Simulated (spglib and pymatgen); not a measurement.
## K3Ni2F7: one structure

```cif
data_F14K6Ni4
_chemical_formula_sum 'K6 Ni4 F14'
_space_group_name_H-M_alt 'I4/mmm'
_space_group_IT_number 139
_space_group_name_Hall '-I 4 2'
_cell_length_a 4.00301
_cell_length_b 4.00301
_cell_length_c 21.01409
_cell_angle_alpha 90.000
_cell_angle_beta 90.000
_cell_angle_gamma 90.000
loop_
_atom_site_label
_atom_site_type_symbol
_atom_site_symmetry_multiplicity
_atom_site_Wyckoff_symbol
_atom_site_fract_x
_atom_site_fract_y
_atom_site_fract_z
_atom_site_occupancy
K1 K 4 e 0.00000 0.00000 0.31539 1
K2 K 2 b 0.00000 0.00000 0.50000 1
Ni1 Ni 4 e 0.00000 0.00000 0.09553 1
F1 F 2 a 0.00000 0.00000 0.00000 1
F2 F 8 g 0.00000 0.50000 0.09451 1
F3 F 4 e 0.00000 0.00000 0.19048 1
```

Question: With the formal charges K +1, Ni +2, F -1, give the electrostatic site potentials and the Ewald energy per formula unit.

Answer: Ewald energy -98.43 eV per K3Ni2F7 (-9497 kJ/mol). Potentials: K (4e) -9.64 V, K (2b) -9.60 V, Ni (4e) -22.10 V, F (2a) 11.63 V, F (8g) 11.87 V, F (4e) 10.22 V (zero of potential: the cell average). This is the point-charge term alone, without repulsion, polarisation or covalency.

The structure is the DFT-relaxed one (GGA, GGA+U or r2SCAN) of Materials Project entry mp-560449. Analysis: spglib and pymatgen, 0.01 Å.
